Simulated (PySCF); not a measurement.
C2H2, SMILES C=[C] (connectivity only; charge and spin as stated), neutral, multiplicity 1.

Geometry: PBE0-D3(BJ)/def2-TZVPD. The isomer is the one that the SMILES or the coordinates give; other isomers of the formula were not compared.

All values below come from CAM-B3LYP/def2-TZVPD (PySCF).

Symmetry labels are those of the subgroup C2v that the program uses (full group C2v).

### Question
List the valence orbital energies around the gap with their symmetry. (The exact figures need the calculation; the answer reports its results.)

### Answer

```
orbital  symmetry  energy (eV)
-------  --------  -----------
HOMO−6         A1      -280.72
HOMO−5         A1      -279.14
HOMO−4         A1       -23.78
HOMO−3         A1       -16.81
HOMO−2         B2       -14.81
HOMO−1         A1       -10.12
HOMO           B1       -10.07
LUMO           B2        -1.48
LUMO+1         A1         1.05
LUMO+2         B1         1.27
LUMO+3         A1         2.25
```
